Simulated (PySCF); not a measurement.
Gas-phase reaction: 3 Si2H5 + 4 Cl2 ⇌ 5 SiH3Cl + SiCl3

Energies from PySCF, thermal terms from the rigid-rotor harmonic-oscillator model, ideal gas at 1 bar. † marks an energy on the PBE0/def2-TZVP geometry and frequencies; other levels use their own. 6-31G* has spherical d functions here. Open shells (unrestricted): Si2H5 (multiplicity 2), SiCl3 (multiplicity 2); the rest are closed-shell singlets. Si2H5: computed as isolated molecules; such fragments, hydroxides, amides, oligomers or adducts are transient or little studied in the gas.

HF/6-31G* gives ΔH°(298 K) = -1734 kJ.

What do PBE0/def2-SVP†, ωB97M-V/def2-TZVP†, PBE0/def2-QZVP† give?

PBE0/def2-SVP†: -1660 kJ; ωB97M-V/def2-TZVP†: -1715 kJ; PBE0/def2-QZVP†: -1628 kJ. For scale, ΔH°(298 K) is -1734 kJ at this level, -1715 kJ at ωB97M-V/def2-TZVP†, and runs from -1789 to -1556 kJ over the 20 levels computed († marks an energy on the PBE0/def2-TZVP geometry).
